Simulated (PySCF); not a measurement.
Gas-phase reaction: 2 AlHCl2 + 4 HCl ⇌ Al2H6 + 4 Cl2

Energies from PySCF, thermal terms from the rigid-rotor harmonic-oscillator model, ideal gas at 1 bar. † marks an energy on the PBE0/def2-TZVP geometry and frequencies; other levels use their own. CCSD(T) freezes the core. 6-31G* has spherical d functions here. All species are closed-shell singlets. B3LYP is the form with VWN-RPA correlation. AlHCl2, Al2H6: computed as isolated molecules; such fragments, hydroxides, amides, oligomers or adducts are transient or little studied in the gas. CCSD(T) isn't extrapolated to the basis-set limit; its ΔH°(298 K) is 1278.3 kJ in def2-SVP and 1224.2 kJ in def2-TZVPP. The harmonic model lacks anharmonicity and excited electronic states, which grow with temperature; levels with a mode under 35 cm⁻¹ are left out.

| level | ΔE electronic, kJ | ΔH°(298 K), kJ | ΔS°(298 K), J/K | ΔG°(1400 K), kJ |
|---|---|---|---|---|
| B3LYP/6-31G* | 1174 | 1169 | -155 | 1384 |
| B3LYP/def2-TZVP† | 1166 | 1161 | -158 | 1381 |
| CCSD(T)/def2-TZVPP† | 1230 | 1224 | -158 | 1444 |
| HF/6-31G* | 1325 | 1318 | -158 | 1540 |
| M06-2X/def2-TZVP† | 1197 | 1191 | -158 | 1411 |
| PBE0/def2-QZVP† | 1176 | 1170 | -158 | 1390 |
| PBE0/def2-SVP† | 1247 | 1241 | -158 | 1461 |
| r2SCAN/def2-TZVP† | 1200 | 1194 | -158 | 1414 |
ΔH° is lowest at B3LYP/def2-TZVP† and highest at HF/6-31G*. No reference value is set beside these.
